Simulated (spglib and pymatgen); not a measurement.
Film: Ca(Al2Cu)4, I4/mmm (No. 139), a = b = 8.7658 Å, c = 5.0988 Å, α = β = γ = 90.00°.

Substrate: Pt, Fm-3m (No. 225), a = b = c = 3.9432 Å, α = β = γ = 90.00°; face (110).

**Question.** Find a small coincidence cell for low-index faces of Ca(Al2Cu)4 on Pt (110), and its misfit.

**Answer.** One answer among several that fit: lattice matching after Zur and McGill, cells up to 250 Å², about 3 % in length and 1 % in angle, strain as put on the film; geometry alone, chemistry at the interface ignored.

```tsv
film face	film meshes	substrate meshes	area (Å²)	side 1 (Å)	side 2 (Å)	angle (°)	strain 1 (%)	strain 2 (%)
(001)	none	–	–	–	–	–	–	–
(100)	none	–	–	–	–	–	–	–
(110)	7	20	219.9	9.66	22.82	86.0	-1.9	+1.2
(101)	5	20	219.9	6.83	32.28	86.0	+1.9	-2.8
```

Pt: The structure is the DFT-relaxed one (GGA, GGA+U or r2SCAN) of Materials Project entry mp-126.

The structure is the DFT-relaxed one (GGA, GGA+U or r2SCAN) of Materials Project entry mp-10877. By spglib and pymatgen, symprec 0.01 Å.
